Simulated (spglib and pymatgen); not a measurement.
Space group Cmcm (No. 63); a = 4.062 Å, b = 14.286 Å, c = 16.754 Å, α = β = γ = 90.00°

```
atom  site  symmetry       x       y       z
----  ----  --------  ------  ------  ------
K       4c       m2m  0.0000  0.0613  0.2500
Tm      8f       m..  0.0000  0.1930  0.5936
Cu      8f       m..  0.0000  0.5825  0.0294
Cu      4c       m2m  0.0000  0.3404  0.2500
Se      4c       m2m  0.0000  0.7491  0.2500
Se      8f       m..  0.0000  0.4393  0.1194
Se      8f       m..  0.0000  0.1654  0.0710
```

Q: Expand the sites to the full conventional cell.

A: 44 atoms, in fractional coordinates:

```csv
atom,x,y,z
K,0.0000,0.0613,0.2500
K,0.0000,0.9387,0.7500
K,0.5000,0.4387,0.7500
K,0.5000,0.5613,0.2500
Tm,0.0000,0.1930,0.5936
Tm,0.0000,0.1930,0.9064
Tm,0.0000,0.8070,0.0936
Tm,0.0000,0.8070,0.4064
Tm,0.5000,0.3070,0.0936
Tm,0.5000,0.3070,0.4064
Tm,0.5000,0.6930,0.5936
Tm,0.5000,0.6930,0.9064
Cu,0.0000,0.4175,0.5294
Cu,0.0000,0.4175,0.9706
Cu,0.0000,0.5825,0.0294
Cu,0.0000,0.5825,0.4706
Cu,0.5000,0.0825,0.0294
Cu,0.5000,0.0825,0.4706
Cu,0.5000,0.9175,0.5294
Cu,0.5000,0.9175,0.9706
Cu,0.0000,0.3404,0.2500
Cu,0.0000,0.6596,0.7500
Cu,0.5000,0.1596,0.7500
Cu,0.5000,0.8404,0.2500
Se,0.0000,0.2509,0.7500
Se,0.0000,0.7491,0.2500
Se,0.5000,0.2491,0.2500
Se,0.5000,0.7509,0.7500
Se,0.0000,0.4393,0.1194
Se,0.0000,0.4393,0.3806
Se,0.0000,0.5607,0.6194
Se,0.0000,0.5607,0.8806
Se,0.5000,0.0607,0.6194
Se,0.5000,0.0607,0.8806
Se,0.5000,0.9393,0.1194
Se,0.5000,0.9393,0.3806
Se,0.0000,0.1654,0.0710
Se,0.0000,0.1654,0.4290
Se,0.0000,0.8346,0.5710
Se,0.0000,0.8346,0.9290
Se,0.5000,0.3346,0.5710
Se,0.5000,0.3346,0.9290
Se,0.5000,0.6654,0.0710
Se,0.5000,0.6654,0.4290
```

Coordinates from mp-865972 of the Materials Project (computed, not measured). Analysis: spglib and pymatgen, 0.01 Å.
